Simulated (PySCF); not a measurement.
BHN, SMILES [B]=N (connectivity only; charge and spin as stated), charge +1, multiplicity 1.

Geometry: ωB97X-D3(BJ)/def2-TZVPD. The multiplicity is an assumed one; other spin states were not compared. The isomer is the one that the SMILES or the coordinates give; other isomers of the formula were not compared.

Two levels are set side by side: PBE/def2-TZVPD (PySCF) and ωB97X/def2-TZVPD (PySCF). Same geometry, gas phase. Differences are taken from unrounded values.

```tsv
quantity	PBE
orbital gap (eV)	0.39
highest occupied level (eV)	-15.92
lowest empty level (eV)	-15.53
mean polarisability (bohr³)	25.0
```

### Question
These are the PBE values. What does ωB97X give? (An estimate is asked for; the answer gives what the named calculation found.)

### Answer

| quantity | ωB97X | PBE minus ωB97X |
|---|---|---|
| orbital gap (eV) | 8.40 | -8.01 |
| highest occupied level (eV) | -19.75 | 3.83 |
| lowest empty level (eV) | -11.35 | -4.18 |
| mean polarisability (bohr³) | 19.5 | 5.4 |

PBE's occupied levels lie high since its potential decays too fast outside the molecule; exact exchange lowers them and widens the gap. PBE's more diffuse valence density responds more strongly to a field. Differences between two approximate levels are no errors against the true value.

Rough cost on one machine, each run with all the roots and properties that it gave: ωB97X against PBE within a factor of 2.
